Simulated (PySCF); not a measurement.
Gas-phase reaction: SiO(OH)2 + H2 = SiH + 3 OH

Energies from PySCF, thermal terms from the rigid-rotor harmonic-oscillator model, ideal gas at 1 bar. † marks an energy on the PBE0/def2-TZVP geometry and frequencies. Open shells (unrestricted): SiH (multiplicity 2), OH (multiplicity 2); the rest are closed-shell singlets. Spin-orbit splitting is ignored; it lowers the true energy and changes the entropy of SiH, OH. SiO(OH)2: computed as isolated molecules; such fragments, hydroxides, amides, oligomers or adducts are transient or little studied in the gas.

ωB97M-V/def2-TZVP† gives ΔH°(298 K) = 1281 kJ.

### Question
What do PBE/def2-TZVP†, ωB97X-V/def2-TZVP†, BLYP/def2-TZVP† give?

### Answer
PBE/def2-TZVP†: 1286 kJ; ωB97X-V/def2-TZVP†: 1270 kJ; BLYP/def2-TZVP†: 1247 kJ. For scale, ΔH°(298 K) is 1281 kJ at this level, 1270 kJ at ωB97X-V/def2-TZVP†, and runs from 835 to 1750 kJ over the 20 levels computed.
